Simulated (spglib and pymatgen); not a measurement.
Simulated powder pattern, Cu Kα1, λ = 1.54056 Å (kinematic, ideal powder, no thermal factors, no anomalous dispersion; the 14 strongest lines at most, above 1 %, up to 2θ = 90°):

```
2θ (°)  I/Imax (%)
------  ----------
13.08           58
14.67           34
16.07           53
26.03           40
26.86           42
29.24           35
29.75           43
30.16           66
32.84           86
33.94           63
34.99           32
36.80          100
43.56           54
55.59           33
```

To which candidate does the pattern belong?
A. CaPSe3, P2₁/c (No. 14), a = 6.9092 Å, b = 7.5833 Å, c = 11.6967 Å, α = γ = 90.00°, β = 124.15°
B. Ca5P3H, P6₃/mcm (No. 193), a = b = 8.2595 Å, c = 6.5609 Å, α = β = 90.00°, γ = 120.00°
C. CaPO4, P-1 (No. 2), a = 6.7672 Å, b = 6.9759 Å, c = 7.0260 Å, α = 99.70°, β = 99.95°, γ = 90.15°
D. Ca3InP3, Pnma (No. 62), a = 12.0646 Å, b = 4.1522 Å, c = 13.5247 Å, α = β = γ = 90.00°

D, Ca3InP3, Pnma (No. 62), a = 12.0646 Å, b = 4.1522 Å, c = 13.5247 Å, α = β = γ = 90.00°

Other candidates: CaPO4, DFT-relaxed, Materials Project mp-726661; Ca5P3H, DFT-relaxed, Materials Project mp-1105373; CaPSe3, DFT-relaxed, Materials Project mp-11007.

Coordinates from mp-614572 of the Materials Project (computed, not measured). (spglib and pymatgen; tolerance 0.01 Å.)
